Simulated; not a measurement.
## AlP in Fm-3m

Space group Fm-3m (No. 225); a = b = c = 5.069 Å, α = β = γ = 90.00°

| atom | site | symmetry | x | y | z |
|---|---|---|---|---|---|
| Al | 4b | m-3m | 0.5000 | 0.5000 | 0.5000 |
| P | 4a | m-3m | 0.0000 | 0.0000 | 0.0000 |

Q: Do the factor-group analysis of the Γ-point phonons.

A: Point group m-3m, 2 atoms in the primitive cell, 6 modes. Γ = 2T1u. Acoustic: T1u. IR active: T1u. Raman active: none. Silent: none. (Labels as in phonopy's character tables, standard setting.)

Q: Can this crystal be polar, piezoelectric or chiral, and how many independent tensor components has it?

A: 
| Quantity | Result |
|---|---|
| Point group | m-3m |
| Centre of inversion | yes |
| Chiral (Sohncke) group | no |
| Spontaneous polarisation | forbidden |
| Dielectric tensor | 1 independent; non-zero ε11, ε22, ε33 |
| Piezoelectric tensor | all zero |
| Elastic tensor | 3 independent; non-zero C11, C12, C13, C22, C23, C33, C44, C55, C66 |

(Cartesian frame: a along x, b in the xy plane; Voigt indices.)

Cell and atoms are relaxed ones (PBE, not spin-polarised, no dispersion term). The cell is a decorated prototype, which may or may not be a known phase. By spglib and pymatgen, symprec 0.01 Å.
